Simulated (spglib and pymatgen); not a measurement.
Simulated powder pattern, Cu Kα, λ = 1.54184 Å (kinematic, ideal powder, no thermal factors, no anomalous dispersion; the 14 strongest lines at most, above 1 %, up to 2θ = 90°):

```
2θ (°)  I/Imax (%)
------  ----------
18.37           23
23.18           14
30.23          7.4
35.18           15
35.60          100
37.23           18
43.27           36
47.38          8.5
48.68           12
58.38           20
62.86           12
66.08           18
74.38           24
75.38          9.7
```

**Question.** Which structure gives this pattern?
A) Si4P4Os, P1 (No. 1), a = 4.9596 Å, b = 5.6323 Å, c = 6.1856 Å, α = 85.64°, β = 68.35°, γ = 70.86°
B) Gd(SiOs)2, I4/mmm (No. 139), a = b = 4.1817 Å, c = 9.6601 Å, α = β = γ = 90.00°
C) Gd(SiNi)2, I4/mmm (No. 139), a = b = 3.9690 Å, c = 9.5306 Å, α = β = γ = 90.00°
D) Dy(SiOs)2, I4/mmm (No. 139), a = b = 4.1697 Å, c = 9.5792 Å, α = β = γ = 90.00°

**Answer.** B, Gd(SiOs)2, I4/mmm (No. 139), a = b = 4.1817 Å, c = 9.6601 Å, α = β = γ = 90.00°

Other candidates: Gd(SiNi)2, DFT-relaxed, Materials Project mp-20956; Si4P4Os, DFT-relaxed, Materials Project mp-1206699; Dy(SiOs)2, DFT-relaxed, Materials Project mp-12088.

The structure is the DFT-relaxed one (GGA, GGA+U or r2SCAN) of Materials Project entry mp-21408. (spglib and pymatgen; tolerance 0.01 Å.)
